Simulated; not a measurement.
# the Si face of 3C-SiC(111): modes of surface species, part 3 of 3

Aim: bond lengths and vibrational modes of species bound on the Si face of 3C-SiC(111).

DFT PBE, scalar-relativistic, plane waves, PAW; PAW set soft_1.

So far. Step 5 (Relaxation in the fixed cell: OH): The largest force component left on a free atom is 0.24 meV/Å. Step 6 (Force constants among chosen sites: OH): The highest mode of the block lies at 3622.3 cm⁻¹; the acoustic sum rule moved it by 0.0 cm⁻¹.

## 7. Relaxation in the fixed cell: CH3

The slab carries CH3. Its plane takes the lattice constant of the bulk relaxed at this level. The lowest layers and the H atoms that close the back face are held, and the other atoms relax. The program lengthens the typed cell of 29.2 Å along the normal to 52.0 Å, as its cut-off of the electrostatics needs, and moves no atom.

System of this step: CH3 on the Si face of 3C-SiC(111). The cell holds 15 atoms: 6 C, 5 Si and 4 H. Cell: a = 3.097 Å, b = 3.097 Å, c = 52.048 Å, α = 90.0°, β = 90.0°, γ = 120.0°. It derives from SiC. Vacuum lies along c.

File input.yaml:

```yaml
crystal:
  lattice:
    - [3.0968445432, 0.0, 0.0]
    - [-1.5484222716, 2.6819455858, 0.0]
    - [0.0, 0.0, 29.1567163102]
  atoms:
    - { symbol: C, position: [0.0, 0.0, 0.295605] }
    - { symbol: Si, position: [0.333333, 0.666667, 0.317286] }
    - { symbol: C, position: [0.333333, 0.666667, 0.382328] }
    - { symbol: Si, position: [0.666667, 0.333333, 0.404009] }
    - { symbol: C, position: [0.666667, 0.333333, 0.469052] }
    - { symbol: Si, position: [0.0, 0.0, 0.490732] }
    - { symbol: C, position: [0.0, 0.0, 0.555775] }
    - { symbol: Si, position: [0.333333, 0.666667, 0.577455] }
    - { symbol: C, position: [0.333333, 0.666667, 0.642498] }
    - { symbol: Si, position: [0.666667, 0.333333, 0.664179] }
    - { symbol: H, position: [0.0, 0.0, 0.257795] }
    - { symbol: C, position: [0.666667, 0.333333, 0.729143] }
    - { symbol: H, position: [0.051453, 0.517861, 0.742205] }
    - { symbol: H, position: [0.482137, 0.53359, 0.742205] }
    - { symbol: H, position: [0.466412, 0.948547, 0.742205] }
  periodic: [true, true, false]
kpoints:
  mp_grid: { grid: [10, 10, 1] }
hamiltonian:
  xc: pbe
  pseudopotentials: { kind: paw, paw: { folder: soft_1 } }
scf:
  occupations: { method: gaussian, width: 0.03 }
output:
  forces: true
  eigenvalues: true
relax:
  adjacent_minimum: "off"
  f_tol: 0.003
  max_steps: 120
  constraints: [{ sites: [0, 1, 10] }]
```

Launch:

```bash
$ dft run input.yaml --threads 8 --pin off --max-ram 20480MiB --backend cpu --events-out ev --progress --plain --runs-dir out
```

Numbers of over 12 decimals in the logs are rounded to 6 here.

The program printed:

```text
[...]
Crystal: 15 atoms, lattice volume = 432.285 Å³
Basis set: ecut = 420 eV, 8417 PW (Γ), exchange–correlation on 48×48×720 points (8 copies of the dense FFT grid, shifted against one another)
Bands: 39, of which v1, the nominal top of the filled ones, is band 24 counted from 1 (23 counted from 0)
Symmetry: 3 space group operations
[...]
k-points: 18 of 100 (time reversal used)
[...]
- { symbol: Si, position: [0.333333, 0.666667, 0.323424] }
    - { symbol: C, position: [0.333333, 0.666667, 0.359867] }
    - { symbol: Si, position: [0.666667, 0.333333, 0.371899] }
    - { symbol: H, position: [-3.5650531488969844e-17, -1.1102230246251568e-16, 0.144415] }
    - { symbol: C, position: [0.666667, 0.333333, 0.408331] }
    - { symbol: H, position: [-0.011460, 0.329732, 0.416099] }
    - { symbol: H, position: [0.670268, 0.658808, 0.416099] }
    - { symbol: H, position: [0.341192, 1.011460, 0.416099] }
[key lines of the parts left out:]
SCF converged after 7 iterations
Free energy (F): -4750.522699 eV
Fermi energy:    -3.493644 eV
```

The job ended after 90 s (8 threads of Arm Neoverse N1, shared host; peak memory 1.2 GiB).

Relaxation path:

| step | energy less that of the first step (eV) | largest force component (eV/Å) |
| --- | --- | --- |
| 1 | 0.0000 | 1.7873 |
| 2 | -0.2026 | 0.2774 |
| 3 | -0.3894 | 0.7186 |
| 4 | -0.5351 | 1.0586 |
| 5 | -0.5580 | 0.1339 |
| 6 | -0.5626 | 0.0811 |
| 7 | -0.5640 | 0.0218 |
| 8 | -0.5640 | 0.0038 |
| 9 | -0.5640 | 0.0003 |

Forces are held to the 3 operations that the run works with; a distortion that breaks them can't arise in this run.

The atoms that moved most (Å):

| atom | dx | dy | dz | length |
| --- | --- | --- | --- | --- |
| H15 | -0.485 | 0.169 | 0.017 | 0.514 |
| H14 | 0.389 | 0.336 | 0.017 | 0.514 |
| H13 | 0.096 | -0.505 | 0.017 | 0.514 |
| Si10 | 0.000 | 0.000 | -0.009 | 0.009 |
| C12 | 0.000 | 0.000 | -0.007 | 0.007 |

The largest force component left on a free atom is 0.26 meV/Å.

## 8. Modes of the chosen sites: CH3

Only 8 sites are displaced (3 C, 2 Si and 3 H), with their periodic images, and all others stay at rest. This gives the modes that are localised on these sites for less work than the whole matrix.

File input.yaml:

```yaml
crystal:
  lattice:
    - [3.0968442775, 0.0, 0.0]
    - [-1.5484221388, 2.6819458159, 0.0]
    - [0.0, 0.0, 52.0476098956]
  atoms:
    - { symbol: C, position: [0.0, 0.0, 0.1655959062] }
    - { symbol: Si, position: [0.3333333333, 0.6666666667, 0.1777414546] }
    - { symbol: C, position: [0.3333333333, 0.6666666667, 0.2141159536] }
    - { symbol: Si, position: [0.6666666667, 0.3333333333, 0.2262651894] }
    - { symbol: C, position: [0.6666666667, 0.3333333333, 0.2626967441] }
    - { symbol: Si, position: [0.0, 0.0, 0.274846476] }
    - { symbol: C, position: [0.0, 0.0, 0.3112825416] }
    - { symbol: Si, position: [0.3333333333, 0.6666666667, 0.3234237609] }
    - { symbol: C, position: [0.3333333333, 0.6666666667, 0.359867219] }
    - { symbol: Si, position: [0.6666666667, 0.3333333333, 0.3718994827] }
    - { symbol: H, position: [0.0, 0.0, 0.1444150019] }
    - { symbol: C, position: [0.6666666667, 0.3333333333, 0.4083305688] }
    - { symbol: H, position: [-0.0114604224, 0.3297319835, 0.4160993655] }
    - { symbol: H, position: [0.6702680165, 0.6588075941, 0.4160993655] }
    - { symbol: H, position: [0.3411924059, 1.0114604224, 0.4160993655] }
  periodic: [true, true, false]
kpoints:
  mp_grid: { grid: [10, 10, 1] }
hamiltonian:
  xc: pbe
  pseudopotentials: { kind: paw, paw: { folder: soft_1 } }
scf:
  occupations: { method: gaussian, width: 0.03 }
output:
  eigenvalues: true
phonons:
  method: fd
  supercell: [1, 1, 1]
  displaced_sites: [6, 7, 8, 9, 11, 12, 13, 14]
  rigid_motions: translations
```

The program printed:

```text
[...]
Crystal: 15 atoms, lattice volume = 432.285 Å³
Basis set: ecut = 420 eV, 8417 PW (Γ), exchange–correlation on 48×48×720 points (8 copies of the dense FFT grid, shifted against one another)
Bands: 39, of which v1, the nominal top of the filled ones, is band 24 counted from 1 (23 counted from 0)
Symmetry: 3 space group operations
k-points: 18 of 100 (time reversal used)
[...]
° read free of the cell's end (the report's vacuum.weakly_bound_levels)
[...]
force constants formed among 8 of 15 sites (C 6, Si 7, C 8, Si 9, C 11, H 12, H 13, H 14); the other 7 at rest. The modes move the named sites alone.
[...]
transpose residual: 7.4e-4 eV/Å²
[...]
unstable modes among the named sites: 0
[...]
zero-point energy: 1.411981 eV/cell   skipped modes (ω ≤ 0): 0
[...]
[key lines of the parts left out:]
SCF converged after 14 iterations
Free energy (F): -4750.522699 eV
Fermi energy:    -3.493645 eV
```

Wall time 4.2 min (8 threads); peak memory 1.5 GiB; 33 min of CPU time.

The other atoms of the cell are at rest; shares are of the kinetic energy, a minus sign marks an imaginary mode, and where like sites share a mode the one named is one choice of several. Modes of the displaced sites:

| mode | frequency (cm⁻¹) | share of C (%) | share of Si (%) | share of H (%) | site with the largest share | its share (%) |
| --- | --- | --- | --- | --- | --- | --- |
| 1 | 76.5 | 45 | 45 | 10 | Si10 | 32 |
| 2 | 76.5 | 45 | 45 | 10 | Si10 | 32 |
| 3 | 135.3 | 43 | 26 | 31 | C12 | 33 |
| 4 | 135.3 | 43 | 26 | 31 | C12 | 33 |
| 5 | 152.6 | 36 | 58 | 5 | Si10 | 43 |
| 6 | 217.8 | 26 | 73 | 2 | Si8 | 49 |
| 7 | 217.8 | 26 | 73 | 2 | Si8 | 49 |
| 8 | 428.3 | 32 | 64 | 4 | Si8 | 57 |
| 9 | 649.3 | 31 | 0 | 69 | H13 | 42 |
| 10 | 649.3 | 31 | 0 | 69 | H15 | 35 |
| 11 | 688.4 | 56 | 34 | 11 | C12 | 39 |
| 12 | 757.8 | 72 | 26 | 2 | C7 | 63 |
| 13 | 757.8 | 73 | 27 | 1 | C7 | 63 |
| 14 | 757.8 | 2 | 1 | 98 | H14 | 33 |
| 15 | 775.7 | 69 | 29 | 2 | C9 | 58 |
| 16 | 775.7 | 69 | 29 | 2 | C9 | 58 |
| 17 | 840.6 | 84 | 15 | 1 | C7 | 63 |
| 18 | 917.8 | 71 | 28 | 0 | C9 | 52 |
| 19 | 1283.4 | 17 | 0 | 83 | H15 | 28 |
| 20 | 1452.5 | 5 | 0 | 95 | H14 | 50 |
| 21 | 1452.5 | 5 | 0 | 95 | H15 | 48 |
| 22 | 3119.2 | 3 | 0 | 97 | H15 | 32 |
| 23 | 3229.5 | 9 | 0 | 91 | H14 | 53 |
| 24 | 3229.5 | 9 | 0 | 91 | H13 | 59 |

The same force constants with another mass on the added atoms, against the natural mean mass; listed are the real modes with at least half of their motion on these atoms, followed through small steps of mass, less those that pass through avoided crossings, where the squared overlap of new and old mass-weighted patterns is under 0.8. Modes after a change of mass:

| substitution | mode | frequency (cm⁻¹) | after (cm⁻¹) | ratio |
| --- | --- | --- | --- | --- |
| D for H | 9 | 649.3 | 516.6 | 1.257 |
| D for H | 10 | 649.3 | 516.6 | 1.257 |
| D for H | 19 | 1283.4 | 995.8 | 1.289 |
| D for H | 20 | 1452.5 | 1052.6 | 1.38 |
| D for H | 21 | 1452.5 | 1052.6 | 1.38 |
| D for H | 22 | 3119.2 | 2240.9 | 1.392 |
| D for H | 23 | 3229.5 | 2386.2 | 1.353 |
| D for H | 24 | 3229.5 | 2386.2 | 1.353 |

The highest mode of the block lies at 3229.5 cm⁻¹; the acoustic sum rule moved it by 0.0 cm⁻¹.

## 9. All members side by side

The members are set side by side, also those not shown above.

The anchoring bond is the shortest distance from the first added atom to the slab, and like atoms elsewhere in the cell can differ; degenerate modes stand as often as they occur. The species side by side:

| species | coverage (monolayer) | anchoring bond | its length (Å) | highest level (cm⁻¹) | second (cm⁻¹) | third (cm⁻¹) |
| --- | --- | --- | --- | --- | --- | --- |
| H | 1 | H-Si | 1.5 | 2141 | 918.2 | 852.3 |
| F | 1 | F-Si | 1.598 | 989.1 | 901.8 | 813.4 |
| OH | 1 | O-Si | 1.668 | 3622 | 1034 | 958.7 |
| CH3 | 1 | C-Si | 1.896 | 3229 | 3229 | 3119 |

## 10. What came out

* highest mode of the block of 6 sites, H: 2141.2 cm⁻¹
* highest mode of the block of 6 sites, F: 989.1 cm⁻¹
* highest mode of the block of 7 sites, OH: 3622.3 cm⁻¹
* highest mode of the block of 8 sites, CH3: 3229.5 cm⁻¹

What this shows: With H the highest mode of the block lies at 2141 cm⁻¹, 96 % on H. With F the highest mode of the block lies at 989 cm⁻¹, 47 % on Si, 32 % on F and 21 % on C. With OH the highest mode of the block lies at 3622 cm⁻¹, 94 % on H. With CH3 the highest mode of the block lies at 3229 cm⁻¹, 91 % on H. With all atoms beyond the displaced ones at rest, modes that spread into the slab are only rough; stretches of light atoms, well above the modes of the substrate atoms, are the least affected. Periodic images of the cell move in phase at the zone centre, so coupling to the images is part of these frequencies. Modes of hydrogen are strongly anharmonic, so measured lines can lie well away from these harmonic values. These are harmonic frequencies at zero temperature: anharmonic shifts, linewidths and thermal expansion are left out.

[Logs are printed without paths, hosts, clocks, repeated set-up lines and the standing remarks that a program may print on its own settings, such as how far it seeks lower states.]

[Hosts, paths, dates, database ids (printed as entryN), source tags and the programs' standing remarks are cut or masked in the printed files.]
